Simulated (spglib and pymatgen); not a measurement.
```
CELL_PARAMETERS angstrom
      4.51478     2.60661     4.38702
     -4.51478     2.60661     4.38702
      0.00000    -5.21322     4.38702
ATOMIC_POSITIONS crystal
  La 0.66263 0.66263 0.66263
  La 0.33737 0.33737 0.33737
  Zn 0.34712 0.34712 0.84079
  Zn 0.65287 0.65287 0.15921
  Zn 0.84079 0.34713 0.34713
  Zn 0.15921 0.65287 0.65287
  Zn 0.34712 0.84079 0.34713
  Zn 0.65287 0.15921 0.65287
  Zn 0.09826 0.09826 0.09826
  Zn 0.90174 0.90174 0.90174
  Zn 0.00000 0.00000 0.50000
  Zn 0.50000 0.00000 0.00000
  Zn 0.00000 0.50000 0.00000
  Zn 0.71083 0.28917 0.00000
  Zn 0.28917 0.71083 0.00000
  Zn 0.00000 0.71083 0.28917
  Zn 0.00000 0.28917 0.71083
  Zn 0.28917 0.00000 0.71083
  Zn 0.71083 0.00000 0.28917
```

**Question.** Give the reciprocal lattice vectors (with 2π) and the volume of the Brillouin zone.

**Answer.** rows in 1/Å:
```
 0.6958   0.4017   0.4774
-0.6958   0.4017   0.4774
 0.0000  -0.8035   0.4774
```

Zone volume 0.8008 Å⁻³.

**Question.** Reduce the Γ-centred 4×4×4 Monkhorst–Pack mesh by symmetry and time reversal: how many points are left?

**Answer.** 13 of 64.

Coordinates from mp-30709 of the Materials Project (computed, not measured). Worked out with spglib and pymatgen to 0.01 Å.
